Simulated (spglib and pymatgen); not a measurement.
Space group R-3m, hexagonal axes (No. 166); a = b = 4.8745 Å, c = 24.0015 Å, α = β = 90.00°, γ = 120.00°

```csv
atom,site,symmetry,x,y,z
Yb,6c,3m,0.0000,0.0000,0.1401
Yb,3a,-3m,0.0000,0.0000,0.0000
Ni,18h,.m,0.0006,0.5003,0.0824
Ni,6c,3m,0.0000,0.0000,0.3325
Ni,3b,-3m,0.0000,0.0000,0.5000
```

Task: Which lines does a powder of this crystal give with Fe Kα radiation (λ = 1.93735 Å)?

Result: Simulated powder pattern, Fe Kα, λ = 1.93735 Å (kinematic, ideal powder, no thermal factors, no anomalous dispersion; the 30 strongest lines at most, above 1 %, up to 2θ = 90°):

| 2θ (°) | d (Å) | I/Imax (%) | hkl |
|---|---|---|---|
| 13.91 | 8.000 | 3.1 | (0003) |
| 26.95 | 4.158 | 14 | (1 0 -1 1) |
| 28.03 | 4.000 | 5.4 | (0006) |
| 32.59 | 3.453 | 3.1 | (1 0 -1 4) |
| 42.60 | 2.667 | 2.8 | (0009) |
| 42.69 | 2.661 | 57 | (1 0 -1 7) |
| 46.67 | 2.445 | 42 | (0 1 -1 8) |
| 46.84 | 2.437 | 59 | (1 1 -2 0) |
| 49.10 | 2.331 | 1.4 | (1 1 -2 3) |
| 54.86 | 2.103 | 40 | (0 2 -2 1) |
| 55.32 | 2.086 | 2.8 | (1 0 -1 10) |
| 55.47 | 2.081 | 100 | (1 1 -2 6) |
| 55.55 | 2.079 | 9.8 | (2 0 -2 2) |
| 57.93 | 2.000 | 11 | (0 0 0 12) |
| 58.22 | 1.991 | 10 | (0 2 -2 4) |
| 59.97 | 1.938 | 14 | (0 1 -1 11) |
| 60.18 | 1.932 | 13 | (2 0 -2 5) |
| 65.15 | 1.799 | 6.6 | (1 1 -2 9) |
| 68.27 | 1.726 | 2.9 | (2 0 -2 8) |
| 74.51 | 1.600 | 4.8 | (0 0 0 15) |
| 74.95 | 1.592 | 2.6 | (2 1 -3 1) |
| 75.16 | 1.588 | 8.9 | (0 1 -1 14) |
| 84.08 | 1.447 | 19 | (2 1 -3 7) |
| 86.52 | 1.414 | 2.2 | (1 0 -1 16) |
| 86.88 | 1.409 | 16 | (1 2 -3 8) |
| 87.01 | 1.407 | 12 | (3 0 -3 0) |
| 88.38 | 1.390 | 9.5 | (0 2 -2 13) |

Coordinates from mp-1095559 of the Materials Project (computed, not measured). Worked out with spglib and pymatgen to 0.01 Å.
